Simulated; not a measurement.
## SiSn2 (model cell, started as cuprite): following an unstable mode

Which phase does SiSn2 (model cell, started as cuprite) fall into along its unstable mode, and how much energy does it gain?

Calculated with an electronic-structure code; DFT PBEsol, scalar-relativistic, plane waves, PAW.

The structure was built from a prototype and need not be the compound's stable phase.

**1. Set-up**

It takes space group Pn-3m (No. 224, cubic). Conventional cell: a = 5.767 Å, b = 5.767 Å, c = 5.767 Å, α = 90.00°, β = 90.00°, γ = 90.00°. Nearest to Si lie 4 Sn at 2.50 Å. Sn has 2 Si at 2.50 Å nearest. Farther neighbours are not listed.

Structure file:

```cif
data_structure
_symmetry_space_group_name_H-M 'Pn-3m:1'
_symmetry_Int_Tables_number 224
_cell_length_a 5.7670
_cell_length_b 5.7670
_cell_length_c 5.7670
_cell_angle_alpha 90.000
_cell_angle_beta 90.000
_cell_angle_gamma 90.000
_cell_volume 191.80
loop_
_atom_site_label
_atom_site_type_symbol
_atom_site_symmetry_multiplicity
_atom_site_Wyckoff_symbol
_atom_site_fract_x
_atom_site_fract_y
_atom_site_fract_z
_atom_site_occupancy
Si1 Si 2 a 0.00000 0.00000 0.00000 1
Sn1 Sn 4 b 0.25000 0.25000 0.25000 1
```

**2. Response at finite wavevector**

The cell comes from relaxations at this level that are not shown. Stability and thermal properties need the whole zone. Linear response on a 2×2×2 q mesh gives force constants as far as a supercell of that size would.

input.yaml

```yaml
crystal:
  lattice:
    - [5.7670116997, 0.0, 0.0]
    - [0.0, 5.7670116997, 0.0]
    - [0.0, 0.0, 5.7670116997]
  atoms:
    - { symbol: Si, position: [0.0, 0.0, 0.0] }
    - { symbol: Si, position: [0.5, 0.5, 0.5] }
    - { symbol: Sn, position: [0.25, 0.25, 0.25] }
    - { symbol: Sn, position: [0.75, 0.75, 0.25] }
    - { symbol: Sn, position: [0.75, 0.25, 0.75] }
    - { symbol: Sn, position: [0.25, 0.75, 0.75] }
kpoints:
  mp_grid: { grid: [6, 6, 6] }
hamiltonian:
  xc: pbesol
scf:
  occupations: { method: methfessel_paxton, width: 0.2 }
output:
  eigenvalues: true
phonons:
  method: dfpt
  qmesh: [2, 2, 2]
  temperatures: { t_max: 1000, t_step: 50 }
  qpath:
    path:
      - [[0.0, 0.0, 0.0], [0.0, 0.5, 0.0], [0.5, 0.5, 0.0], [0.0, 0.0, 0.0], [0.5, 0.5, 0.5], [0.0, 0.5, 0.0]]
      - [[0.5, 0.5, 0.5], [0.5, 0.5, 0.0]]
    npoints: 10
```

Launch:

```
$ dft run input.yaml --threads 8 --pin off --max-ram 14336MiB --backend cpu --events-out ev --progress --plain --runs-dir out
```

Numbers of over 12 decimals in the logs are rounded to 6 here.

Output:

```text
Warning: phonons: the dynamical matrix that this run interpolates holds no multipole term above the dipole-dipole one, and a site of this crystal is no centre of inversion, so its interpolated transverse optical and acoustic branches and sound speeds can stay off near Gamma, and the density of states and the thermodynamics with them. What a run solves at a wave vector of phonons.qpoints, Gamma apart, where the deck admits one, is free of this, and under fd what a larger phonons.supercell samples
Engine: dft, aarch64-unknown-linux-gnu
Pseudopotentials: kind: paw
Pseudopotential: Si, paw, valence charge 4, recommended cutoff 420 eV (normal), Si.paw
Pseudopotential: Sn, paw, valence charge 14, recommended cutoff 420 eV (normal), Sn.paw
Functional definition: PBEsol
  exchange = pbesol_x
  correlation = pbesol_c
Crystal: 6 atoms, lattice volume = 191.802 Å³
Basis set: ecut = 420 eV, 3743 PW (Γ), exchange–correlation on 80×80×80 points (8 copies of the dense FFT grid, shifted against one another)
Bands: 39, of which v1, the nominal top of the filled ones, is band 32 counted from 1 (31 counted from 0)
Symmetry: 48 space group operations
k-points: 20 of 216
Non-local potential: Si, projectors of the file, l = 0: 2, l = 1: 2, l = 2: 2
Non-local potential: Sn, projectors of the file, l = 0: 2, l = 1: 2, l = 2: 2, l = 3: 2
PAW form: soft (Blöchl's): semilocal exchange-correlation on the pseudo side does not see the compensation charge
PAW frozen core: Si, regenerated for the run's functional, and the local potential with it (the file was generated under x = pbe(κ = 0.804, μ = 0.219515), c = pbe(β = 0.066725))
PAW frozen core: Sn, regenerated for the run's functional, and the local potential with it (the file was generated under x = pbe(κ = 0.804, μ = 0.219515), c = pbe(β = 0.066725))
PAW one-centre angular grid: Si, 110 points (default); XC on 64 Gauss nodes
PAW one-centre angular grid: Sn, 590 points (default); XC on 64 Gauss nodes
Initial density: superposition of atomic densities (neutral atoms: chi_scale 0, normalization atom), corrected by the library's trained network
Initial wavefunctions: pseudopotential atomic-orbital guess
Functional: x = pbesol(κ = 0.804, μ = 0.123457), c = pbesol(β = 0.046)
SCF iter   1: F=—  HF=-25037.250331 eV  |F-HF|=—  |Δ(HF+E_count)|=         —  Δρ=4.24e-3  dr2=7.78e-2  ethr=1.77e-3  ⟨swp⟩=9.2  Hψ=3576  notcnv=0
preconditioner: auto → Kerker (q_TF=auto, 2.272 Å⁻¹)  [metal: Δε(μ)=0.023 eV  Ē_g=6.416 eV  σ=0.200 eV  W_gap=0.09  n_scr=32 (ndim 8)  ℏωp=13.1 eV  f_vac=0.000  D(μ)=3.87/eV (n_scr^D=26)]
SCF iter   2: F=—  HF=-25037.238193 eV  |F-HF|=—  |Δ(HF+E_count)|=   1.21e-2  S|Δr|=    0.00e0  Δρ=2.36e-3  dr2=2.68e-2  ethr=1.22e-4  ⟨swp⟩=1.9  Hψ=1041  notcnv=0
SCF iter   3: F=—  HF=-25037.232497 eV  |F-HF|=—  |Δ(HF+E_count)|=   5.70e-3  S|Δr|=    0.00e0  Δρ=5.29e-4  dr2=1.12e-3  ethr=4.18e-5  ⟨swp⟩=2.0  Hψ=978  notcnv=0
SCF iter   4: F=—  HF=-25037.232527 eV  |F-HF|=—  |Δ(HF+E_count)|=   2.98e-5  S|Δr|=    0.00e0  Δρ=1.46e-4  dr2=6.42e-5  ethr=1.75e-6  ⟨swp⟩=2.0  Hψ=998  notcnv=0  defer=1
SCF iter   5: F=—  HF=-25037.232523 eV  |F-HF|=—  |Δ(HF+E_count)|=   3.60e-6  S|Δr|=    0.00e0  Δρ=1.83e-5  dr2=9.45e-7  ethr=1.00e-7  ⟨swp⟩=2.0  Hψ=1015  notcnv=0  defer=1
SCF iter   6: F=—  HF=-25037.232524 eV  |F-HF|=—  |Δ(HF+E_count)|=   1.34e-6  S|Δr|=    0.00e0  Δρ=6.35e-6  dr2=1.47e-7  ethr=1.48e-9  ⟨swp⟩=2.0  Hψ=1415  notcnv=0  defer=1
SCF iter   7: F=—  HF=-25037.232524 eV  |F-HF|=—  |Δ(HF+E_count)|=   5.17e-8  S|Δr|=    0.00e0  Δρ=2.04e-6  dr2=8.05e-9  ethr=2.29e-10  ⟨swp⟩=2.0  Hψ=1407  notcnv=0  defer=1
SCF iter   8: F=—  HF=-25037.232524 eV  |F-HF|=—  |Δ(HF+E_count)|=   1.79e-9  S|Δr|=    0.00e0  Δρ=3.52e-7  dr2=4.49e-10  ethr=1.26e-11  ⟨swp⟩=2.0  Hψ=1413  notcnv=0  defer=1
SCF iter   9: F=—  HF=-25037.232524 eV  |F-HF|=—  |Δ(HF+E_count)|=  2.18e-11  S|Δr|=    0.00e0  Δρ=1.06e-7  dr2=3.98e-11  ethr=1.00e-12  ⟨swp⟩=1.8  Hψ=870  notcnv=0  defer=1
SCF iter  10: F=-25037.232524 eV  HF=-25037.232524 eV  |F-HF|=7.28e-12  |Δ(HF+E_count)|=  1.82e-11  S|Δr|=    0.00e0  Δρ=2.83e-8  dr2=2.48e-12  ethr=1.00e-12  ⟨swp⟩=11.1  Hψ=4015  notcnv=0
SCF 1 converged in 10 iterations: F = -25037.232524 eV  dr2 = 2.48e-12
  greatest PAW one-centre occupation: 0.992 electrons in one spin orbital (limit 2), on the Sn atom at site 3 (counted from 0), in its partial waves of l = 2
Initial density: read from a saved state, or passed on in memory by an earlier SCF of this step, an earlier step, the calling program or the single point that the run made first
iter 1 solved again at ethr=3.54e-7 eV; its pass at ethr=3.10e-3 eV (dr2=2.26e-4 eV) is discarded
SCF iter   1: F=—  HF=-25037.232526 eV  |F-HF|=—  |Δ(HF+E_count)|=         —  Δρ=5.38e-7  dr2=1.05e-9  ethr=3.54e-7  ⟨swp⟩=3.9  Hψ=5816  notcnv=0
eigensolver tolerance schedule: the retry pair's looser diagonalisation over-reported the residual by 216239.35 of it (diagonalisation noise at an unbounded share of the residual, at the tolerance the schedule requests for it); recorded, not acted on — ethr = c·dr2/N_el stays at c = 1.0e-1
preconditioner: auto → Kerker (q_TF=auto, 2.272 Å⁻¹)  [metal: Δε(μ)=0.009 eV  Ē_g=6.418 eV  σ=0.200 eV  W_gap=0.04  n_scr=32 (ndim 8)  ℏωp=13.1 eV  f_vac=0.000  D(μ)=3.77/eV (n_scr^D=18)]
SCF iter   2: F=—  HF=-25037.232524 eV  |F-HF|=—  |Δ(HF+E_count)|=   2.08e-6  S|Δr|=    0.00e0  Δρ=2.46e-7  dr2=2.29e-10  ethr=1.64e-12  ⟨swp⟩=4.5  Hψ=2323  notcnv=0
SCF iter   3: F=—  HF=-25037.232524 eV  |F-HF|=—  |Δ(HF+E_count)|=  3.64e-11  S|Δr|=    0.00e0  Δρ=1.70e-7  dr2=1.07e-10  ethr=1.00e-12  ⟨swp⟩=1.0  Hψ=780  notcnv=0
SCF iter   4: F=—  HF=-25037.232524 eV  |F-HF|=—  |Δ(HF+E_count)|=  2.18e-11  S|Δr|=    0.00e0  Δρ=8.76e-8  dr2=2.84e-11  ethr=1.00e-12  ⟨swp⟩=1.0  Hψ=780  notcnv=0
SCF iter   5: F=-25037.232524 eV  HF=-25037.232524 eV  |F-HF|=3.64e-12  |Δ(HF+E_count)|=  7.28e-12  S|Δr|=    0.00e0  Δρ=1.69e-8  dr2=7.22e-13  ethr=1.00e-12  ⟨swp⟩=5.3  Hψ=2350  notcnv=0
SCF 2 converged in 5 iterations: F = -25037.232524 eV  dr2 = 7.22e-13
phonons: the bands overlap, so this run is a metal and interpolates without the dipole-dipole term. If the crystal is really an insulator or semiconductor, its LO-TO splitting is missing
NSCF: frozen V_eff on 20 k-points
NSCF: frozen V_eff on 68 k-points
DFPT response loops at q = (0, 0, 0) (fractional): preconditioner auto → Kerker (q_TF=auto, 2.272 Å⁻¹) (partly filled bands, converged f_vac=0.000); β = 1.00, the filter's whole step (`scf.mixing.beta` (0.50) is not read by the response loops under this deck's `scf.mixing.preconditioner`; to damp them name `kerker` or `kerker_dos`, under which they read `scf.mixing.beta`, and type it under 1.00, their step now; both keys bind the ground state too); Broyden in place of MSR1
NSCF: frozen V_eff on 224 k-points
DFPT response loops at q = (0, 0, -0.5) (fractional): mixed as the last ones told, above
NSCF: frozen V_eff on 224 k-points
DFPT response loops at q = (0, -0.5, -0.5) (fractional): mixed as the last ones told, above
NSCF: frozen V_eff on 136 k-points
DFPT response loops at q = (-0.5, -0.5, -0.5) (fractional): mixed as the last ones told, above
SCF converged after 10 iterations
Stability not checked: this state was not tested for a lower state beside it, because cold or Methfessel-Paxton smearing, or corrected tetrahedra, fill the levels in a way that the test cannot read (fill_not_monotonic; see scf.lower_state_search)
Free energy (F): -25037.232524 eV
Harris-Foulkes:  -25037.232524 eV  (|F-HF|=7.28e-12)
Internal energy: -25037.222000 eV  (E = F + TS)
E sigma→0 (E₀):  -25037.229893 eV
Entropy (-TS):   -0.010524 eV (-1.754 meV/atom)
Fermi energy:    6.436395 eV
--- Per-component energies (eV) ---
  E_band       = -562.341685
  E_kinetic    = 823.171367
  E_local      = -4693.666407  (includes V_loc(G=0)·N_el)
  E_nonlocal   = -69.280171
  E_hartree    = 2637.101082
  E_xc         = -1622.290394
  E_vxc        = -475.635976  (∫ρ·V_xc dr)
  E_paw        = -17256.216225  (= ΣΔE_a)
  E_vpaw       = -1421.132630  (= ΣTr[D̂ρ^β])
  E_aug_tail   = 0.000013  (compensation charges beyond the density's cutoff)
  E_ewald      = -4857.243744
  E_core_change = 1.202480  (= ΣΔE_core)
  E_smearing   = -0.010524  (= −TS)
  E_closure    = 0.000000  (closes the sum)
  Σ components = -25037.232524   (vs F -25037.232524, Δ=0.00e0)
--- Band table (eV; the first three rows and the last of 20) ---
  k-point 0: bands = [... 28 lower, 4.1347, 4.1347, 4.1412, 7.5352, 7.5352, 7.5352, 7.8708, 7.8708, ... 3 higher]
  k-point 1: bands = [... 28 lower, 4.2635, 4.4436, 5.0200, 6.9783, 6.9783, 7.0077, 7.9312, 8.2396, ... 3 higher]
  k-point 2: bands = [... 28 lower, 4.6460, 5.2467, 6.0929, 6.1694, 6.7195, 6.7195, 7.5173, 7.6522, ... 3 higher]
  k-point 19: bands = [... 28 lower, 5.8798, 6.0990, 6.0990, 6.0990, 8.3797, 8.3797, 8.4744, 8.4744, ... 3 higher]
--- Phonons (Γ-DFPT): 2 representative perturbations + reference (Σ response iterations 6) ---
  ASR residual: 1.845e-5 → 0.000e0 eV/Å²; symmetrization residual: 2.684e-6 eV/Å²
  ASR residual per site (eV/Å²): 3.37e-6 3.37e-6 1.85e-5 1.85e-5 1.85e-5 1.85e-5
  Γ frequencies (cm⁻¹): -88.44 -88.44 -88.44 -87.08 -87.08 -87.08 -83.16 -83.16 0.00 0.00 0.00 193.16 269.23 269.23 269.23 354.87 354.87 354.87
--- Phonons (arbitrary-q DFPT): 4 irreducible q on the 2×2×2 mesh ---
  q = [0.0000, 0.0000, 0.0000] (star 1, of the zone-centre solve; hermiticity 6.66e-7, symmetrization 4.42e-12): -88.44 -88.44 -88.44 -87.08 -87.08 -87.08 -83.16 -83.16 -0.00 0.00 0.00 193.16 269.23 269.23 269.23 354.87 354.87 354.87
  q = [0.0000, 0.0000, -0.5000] (star 3, 4 solved perturbations in 284 linear systems a pass and spin channel, the states on 112 of 216 k-point pairs; hermiticity 8.74e-7, symmetrization 3.59e-10): -85.76 -85.76 -77.61 -77.61 -77.26 -77.26 -62.03 -62.03 -32.26 -32.26 114.60 114.60 261.47 261.47 324.79 324.79 362.79 362.79
  q = [0.0000, -0.5000, -0.5000] (star 3, 4 solved perturbations in 284 linear systems a pass and spin channel, the states on 112 of 216 k-point pairs; hermiticity 7.83e-7, symmetrization 2.26e-10): -91.89 -91.89 -83.05 -83.05 -65.11 -65.11 -58.53 -58.53 -30.26 -30.26 108.57 108.57 250.72 250.72 320.46 320.46 359.68 359.68
  q = [-0.5000, -0.5000, -0.5000] (star 1, 2 solved perturbations in 108 linear systems a pass and spin channel, the states on 68 of 216 k-point pairs; hermiticity 7.03e-7, symmetrization 1.90e-10): -107.71 -107.71 -107.71 -65.68 -65.68 -65.68 -54.27 -54.27 -29.64 -29.64 -29.64 192.35 277.78 277.78 277.78 353.01 353.01 353.01
  sum rule: each row above includes the acoustic sum rule's correction from the zone centre's row sums; it moved no ω² by more than (0.24 cm⁻¹)²
  mesh force constants: q→R imaginary residual 2.73e-17; ASR residual 1.845e-5 → 0.000e0 eV/Å²; symmetrization residual 7.994e-15 eV/Å²
  interpolated dispersion: 62 rows × 18 modes
  density of states and harmonic sums: on the 12×12×12 q-mesh, interpolated from the force constants of a 2×2×2 supercell (no non-analytic term)
  largest difference from the sums on the solved wave vectors: F 6.57e-2 eV, S 8.62e-5 and C_V 2.16e-5 eV/K
  zero-point energy: 0.130230 eV/cell   skipped modes (ω ≤ 0): 844, of them read as no rigid motion or as one in doubt: 841 (1.001e1 modes/cell left out, lowest -107.71 cm⁻¹)   left out of the sums: 5.56e-1 of the cell's modes: C_V's classical limit lies that fraction below 3 k_B per atom; for a crystal, a wire or a layer, F and S can be off by more, and a phonons.interpolated_qmesh denser along its periods is the remedy for the sampling
```

Run time: 1.9 min. Hardware: 8 threads of Arm Neoverse V2, shared host; peak memory 2.5 GiB.

This step gave:

| Quantity | Value |
| --- | --- |
| volume per atom | 31.97 Å³ |
| gap on the k-mesh | 0 eV |
| sum-rule residual before enforcement | 1.85e-5 eV/Å² |
| lowest frequency on the path | -107.7 cm⁻¹ |
| point group | m-3m |
| highest frequency on the path or at a solved wavevector | 363.1 cm⁻¹ |
| highest optical mode at the zone centre (no LO-TO term) | 354.9 cm⁻¹ |
| lowest optical zone-centre mode | -88.44 cm⁻¹ |
| lowest mode on the q mesh (acoustic modes at Γ apart) | -107.7 cm⁻¹ |

Frequencies (cm⁻¹) solved at each irreducible wavevector; negative means imaginary. Frequencies by wavevector, by row:

| q in reciprocal lattice units | star | mode 1 | mode 2 | mode 3 | mode 4 | mode 16 | mode 17 | mode 18 |
| --- | --- | --- | --- | --- | --- | --- | --- | --- |
| 0 0 0 | 1 | -88.4 | -88.4 | -88.4 | -87.1 | 354.9 | 354.9 | 354.9 |
| 0 0 -0.5 | 3 | -85.8 | -85.8 | -77.6 | -77.6 | 324.8 | 362.8 | 362.8 |
| 0 -0.5 -0.5 | 3 | -91.9 | -91.9 | -83 | -83 | 320.5 | 359.7 | 359.7 |
| -0.5 -0.5 -0.5 | 1 | -107.7 | -107.7 | -107.7 | -65.7 | 353 | 353 | 353 |

Interpolated from a 2×2×2 q mesh. The phonon branches at the labelled points (cm⁻¹):

| point | branch 1 | branch 2 | branch 3 | branch 4 | branch 15 | branch 16 | branch 17 | branch 18 |
| --- | --- | --- | --- | --- | --- | --- | --- | --- |
| Γ | -88 | -88 | -88 | -87 | 269 | 355 | 355 | 355 |
| halfway | -88 | -84 | -83 | -83 | 292 | 347 | 359 | 359 |
| X | -86 | -86 | -78 | -78 | 325 | 325 | 363 | 363 |
| halfway | -89 | -89 | -83 | -83 | 322 | 322 | 362 | 362 |
| M | -92 | -92 | -83 | -83 | 320 | 320 | 360 | 360 |
| halfway | -88 | -87 | -86 | -84 | 299 | 342 | 359 | 361 |
| Γ | -88 | -88 | -88 | -87 | 269 | 355 | 355 | 355 |
| halfway | -96 | -96 | -80 | -77 | 291 | 348 | 358 | 358 |
| R | -108 | -108 | -108 | -66 | 278 | 353 | 353 | 353 |
| halfway | -100 | -97 | -84 | -77 | 297 | 342 | 356 | 360 |
| X | -86 | -86 | -78 | -78 | 325 | 325 | 363 | 363 |
| jump to R | -108 | -108 | -108 | -66 | 278 | 353 | 353 | 353 |
| halfway | -102 | -102 | -93 | -72 | 293 | 344 | 357 | 357 |
| M | -92 | -92 | -83 | -83 | 320 | 320 | 360 | 360 |

Symmetry leaves 4 wavevectors to solve. The lowest mode among them, the acoustic zeros apart, lies at q = (-0.5, -0.5, -0.5) and is imaginary, 107.7i cm⁻¹, so the energy falls along it.

**3. The mode frozen in, largest atomic shift 0 Å**

The mode followed lies at q = (-0.5, -0.5, -0.5) with frequency 107.7i cm⁻¹ and is 3-fold degenerate, the softest among the wavevectors solved. At small amplitude the distorted cell has space group no. 166 by a symmetry search on the positions. The undistorted cell that holds it gives the zero of energy on the same k mesh.

System of this step: SiSn2 (model cell, started as cuprite). Symmetry: Pn-3m, No. 224, cubic system. Conventional cell: a = 5.767 Å, b = 5.767 Å, c = 5.767 Å, α = 90.00°, β = 90.00°, γ = 90.00°. Si has 4 Sn at 2.50 Å nearest. Nearest to Sn lie 2 Si at 2.50 Å. Farther neighbours are not listed.

input.yaml

```yaml
crystal:
  lattice:
    - [5.7670116997, 5.7670116997, 0.0]
    - [5.7670116997, 0.0, 5.7670116997]
    - [5.7670116997, 0.0, -5.7670116997]
  atoms:
    - { symbol: Si, position: [0.0, 0.0, 0.0] }
    - { symbol: Si, position: [0.0, 0.5, 0.5] }
    - { symbol: Si, position: [0.5, 0.25, 0.75] }
    - { symbol: Si, position: [0.5, 0.75, 0.25] }
    - { symbol: Sn, position: [0.25, 0.125, 0.875] }
    - { symbol: Sn, position: [0.25, 0.625, 0.375] }
    - { symbol: Sn, position: [0.75, 0.125, 0.875] }
    - { symbol: Sn, position: [0.75, 0.625, 0.375] }
    - { symbol: Sn, position: [0.25, 0.625, 0.875] }
    - { symbol: Sn, position: [0.25, 0.125, 0.375] }
    - { symbol: Sn, position: [0.75, 0.125, 0.375] }
    - { symbol: Sn, position: [0.75, 0.625, 0.875] }
kpoints:
  mp_grid: { grid: [6, 6, 6] }
hamiltonian:
  xc: pbesol
scf:
  occupations: { method: methfessel_paxton, width: 0.2 }
output:
  forces: true
  stress: true
  eigenvalues: true
```

Output:

```text
[...]
Crystal: 12 atoms, lattice volume = 383.603 Å³
Basis set: ecut = 420 eV, 7583 PW (Γ), exchange–correlation on 120×120×120 points (8 copies of the dense FFT grid, shifted against one another)
Bands: 77, of which v1, the nominal top of the filled ones, is band 64 counted from 1 (63 counted from 0)
Symmetry: 96 space group operations
[...]
k-points: 16 of 216
[...]
k-point 0: bands = [... 60 lower, 6.0986, 6.0986, 6.0986, 7.5361, 7.5361, 7.5361, 7.8696, 7.8696, ... 9 higher]
  k-point 1: bands = [... 60 lower, 5.9963, 5.9963, 6.9080, 6.9080, 6.9264, 7.6179, 7.6543, 7.8564, ... 9 higher]
  k-point 2: bands = [... 60 lower, 5.7106, 5.7106, 6.4307, 6.4307, 6.4459, 6.9344, 7.1796, 7.1796, ... 9 higher]
  k-point 15: bands = [... 60 lower, 5.3800, 5.3800, 5.7827, 5.7827, 6.3766, 6.3766, 6.9672, 6.9672, ... 9 higher]
[key lines of the parts left out:]
SCF converged after 7 iterations
Free energy (F): -50074.406715 eV
Fermi energy:    6.501197 eV
P = ⅓ Tr σ = 0.0158 GPa (0.158 kbar)
```

Elapsed: 3.5 s, on 8 threads; peak memory 1.7 GiB; 26 s of CPU time.

Numbers from this step:

```yaml
pressure: 0.01579 GPa
energy_from_the_undistorted_cell: 0 meV/atom
```

The run ends at a pressure of 0.02 GPa.

**4. The mode frozen in, largest atomic shift 0.6 Å**

The atoms are moved along the unstable eigenvector, the largest shift by 0.6 Å, with the cell fixed.

input.yaml

```yaml
crystal:
  lattice:
    - [5.7670116997, 5.7670116997, 0.0]
    - [5.7670116997, 0.0, 5.7670116997]
    - [5.7670116997, 0.0, -5.7670116997]
  atoms:
    - { symbol: Si, position: [0.0592601186, -0.0296300593, 0.0296300593] }
    - { symbol: Si, position: [-0.0592601186, 0.5296300593, 0.4703699407] }
    - { symbol: Si, position: [0.5592601186, 0.2203699407, 0.7796300593] }
    - { symbol: Si, position: [0.4407398814, 0.7796300593, 0.2203699407] }
    - { symbol: Sn, position: [0.2224020908, 0.1732209398, 0.8267790602] }
    - { symbol: Sn, position: [0.2775979092, 0.5767790602, 0.4232209398] }
    - { symbol: Sn, position: [0.7912460611, 0.1043769695, 0.8956230305] }
    - { symbol: Sn, position: [0.7087539389, 0.6456230305, 0.3543769695] }
    - { symbol: Sn, position: [0.2224020908, 0.6043769695, 0.8267790602] }
    - { symbol: Sn, position: [0.2775979092, 0.1456230305, 0.4232209398] }
    - { symbol: Sn, position: [0.6535581205, 0.1732209398, 0.3956230305] }
    - { symbol: Sn, position: [0.8464418795, 0.5767790602, 0.8543769695] }
kpoints:
  mp_grid: { grid: [6, 6, 6] }
hamiltonian:
  xc: pbesol
scf:
  occupations: { method: methfessel_paxton, width: 0.2 }
output:
  forces: true
  stress: true
  eigenvalues: true
```

Output:

```text
[...]
Crystal: 12 atoms, lattice volume = 383.603 Å³
Basis set: ecut = 420 eV, 7583 PW (Γ), exchange–correlation on 120×120×120 points (8 copies of the dense FFT grid, shifted against one another)
Bands: 77, of which v1, the nominal top of the filled ones, is band 64 counted from 1 (63 counted from 0)
Symmetry: 12 space group operations
[...]
k-points: 32 of 216
[...]
k-point 0: bands = [... 60 lower, 6.1439, 6.5816, 6.5816, 6.9085, 7.0522, 7.2455, 7.2455, 7.6494, ... 9 higher]
  k-point 1: bands = [... 60 lower, 6.2553, 6.2963, 6.5217, 6.7200, 7.0997, 7.1640, 7.2265, 7.6898, ... 9 higher]
  k-point 2: bands = [... 60 lower, 5.8201, 5.8822, 6.3758, 6.4365, 6.8442, 7.0126, 7.2156, 7.5179, ... 9 higher]
  k-point 31: bands = [... 60 lower, 5.7262, 5.7262, 5.7768, 5.7768, 6.3339, 6.6608, 6.6608, 7.1758, ... 9 higher]
[key lines of the parts left out:]
SCF converged after 7 iterations
Free energy (F): -50076.739743 eV
Fermi energy:    6.391338 eV
P = ⅓ Tr σ = -1.8338 GPa (-18.338 kbar)
```

Wall time 7.6 s (8 threads); peak memory 2 GiB.

This step gave:

```yaml
pressure: -1.834 GPa
energy_from_the_undistorted_cell: -194.2 meV/atom
```

The energy, extrapolated to zero smearing, is -194.25 meV/atom against the undistorted cell.

The run ends at a pressure of -1.83 GPa, with forces up to 3.1 eV/Å.

(Part 1 of 2 ends here.)

[Logs are printed without paths, hosts, clocks, repeated set-up lines and the standing remarks that a program may print on its own settings, such as how far it seeks lower states.]

[Hosts, paths, dates, database ids (printed as entryN), source tags and the programs' standing remarks are cut or masked in the printed files.]
